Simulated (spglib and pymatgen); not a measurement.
Space group Pnma (No. 62); a = 13.5992 Å, b = 8.0371 Å, c = 6.3389 Å, α = β = γ = 90.00°

```tsv
atom	site	symmetry	x	y	z
Na	4a	-1	0.0000	0.0000	0.0000
Na	4c	.m.	0.2294	0.7500	0.4829
Co	4c	.m.	0.0913	0.2500	0.4059
Cl	8d	1	0.1665	0.0271	0.2563
Cl	4c	.m.	0.0910	0.2500	0.7602
Cl	4c	.m.	0.4370	0.2500	0.2329
```

### Question
Treat the ions as point charges Na +1, Co +2, Cl -1: what are the Madelung potentials and the lattice sum per formula unit?

### Answer
Ewald energy -45.54 eV per Na2CoCl4 (-4394 kJ/mol). Potentials: Na (4a) -8.63 V, Na (4c) -9.62 V, Co (4c) -16.68 V, Cl (8d) 9.61 V, Cl (4c at 0.091, 0.250, 0.760) 10.13 V, Cl (4c at 0.437, 0.250, 0.233) 10.12 V (zero of potential: the cell average). This is the point-charge term alone, without repulsion, polarisation or covalency.

Coordinates from mp-27402 of the Materials Project (computed, not measured). Analysis: spglib and pymatgen, 0.01 Å.
